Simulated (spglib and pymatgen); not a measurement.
# CdGeAsP in I2₁2₁2₁

Space group I2₁2₁2₁ (No. 24); a = 5.8958 Å, b = 5.9458 Å, c = 11.2427 Å, α = 90.00°, β = 90.00°, γ = 90.00°

| atom | site | symmetry | x | y | z |
|---|---|---|---|---|---|
| Cd | 4c | ..2 | 0.0000 | 0.2500 | 0.3803 |
| Ge | 4c | ..2 | 0.5000 | 0.2500 | 0.1199 |
| P | 4b | .2. | 0.2500 | 0.0329 | 0.0000 |
| As | 4a | 2.. | 0.7231 | 0.0000 | 0.2500 |

Q: Do the factor-group analysis of the Γ-point phonons.

A: Point group 222, 8 atoms in the primitive cell, 24 modes. Γ = 4A + 6B1 + 7B2 + 7B3. Acoustic: B1 + B2 + B3. IR active: 5B1 + 6B2 + 6B3. Raman active: 4A + 5B1 + 6B2 + 6B3. Silent: none. (Labels as in phonopy's character tables, standard setting.)

The structure is the DFT-relaxed one (GGA, GGA+U or r2SCAN) of Materials Project entry mp-1226788. Analysis: spglib and pymatgen, 0.01 Å.
